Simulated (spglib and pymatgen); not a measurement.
Space group Pnma (No. 62); a = 7.6278 Å, b = 4.1583 Å, c = 15.8954 Å, α = β = γ = 90.00°

```csv
atom,site,symmetry,x,y,z
La,4c,.m.,0.1462,0.2500,0.7953
La,4c,.m.,0.2642,0.2500,0.0442
S,4c,.m.,0.3712,0.2500,0.4330
S,4c,.m.,0.1457,0.2500,0.2196
S,4c,.m.,0.0117,0.2500,0.6095
```

Q: List all atoms of the conventional cell.

A: 20 atoms, in fractional coordinates:

```csv
atom,x,y,z
La,0.1462,0.2500,0.7953
La,0.3538,0.7500,0.2953
La,0.6462,0.2500,0.7047
La,0.8538,0.7500,0.2047
La,0.2358,0.7500,0.5442
La,0.2642,0.2500,0.0442
La,0.7358,0.7500,0.9558
La,0.7642,0.2500,0.4558
S,0.1288,0.7500,0.9330
S,0.3712,0.2500,0.4330
S,0.6288,0.7500,0.5670
S,0.8712,0.2500,0.0670
S,0.1457,0.2500,0.2196
S,0.3543,0.7500,0.7196
S,0.6457,0.2500,0.2804
S,0.8543,0.7500,0.7804
S,0.0117,0.2500,0.6095
S,0.4883,0.7500,0.1095
S,0.5117,0.2500,0.8905
S,0.9883,0.7500,0.3905
```

Structure: Materials Project mp-7475, relaxed with DFT. Analysis: spglib and pymatgen, 0.01 Å.
